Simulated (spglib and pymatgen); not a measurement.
## KBaCeBiO6 in F-43m

Space group F-43m (No. 216); a = 8.7280 Å, b = 8.7280 Å, c = 8.7280 Å, α = 90.00°, β = 90.00°, γ = 90.00°

```csv
atom,site,symmetry,x,y,z
K,4d,-43m,0.7500,0.7500,0.7500
Ba,4c,-43m,0.2500,0.2500,0.2500
Ce,4b,-43m,0.5000,0.5000,0.5000
Bi,4a,-43m,0.0000,0.0000,0.0000
O,24f,2.mm,0.0000,0.0000,0.2453
```

Q: What layers does a cut along (001) meet, and what is the surface unit cell?

A: Surface mesh 6.172 Å × 6.172 Å, angle 90.0°, area 38.09 Å². The stacking repeats (up to a lateral shift) every 4.364 Å. Layers (atoms within 0.1 Å grouped), per mesh:

```tsv
layer	height (Å)	atoms	gap to next (Å)
1	0.04	O2 Ba K	2.18
2	2.22	Bi Ce O4	2.18
```

The structure is the DFT-relaxed one (GGA, GGA+U or r2SCAN) of Materials Project entry mp-1519349. By spglib and pymatgen, symprec 0.01 Å.
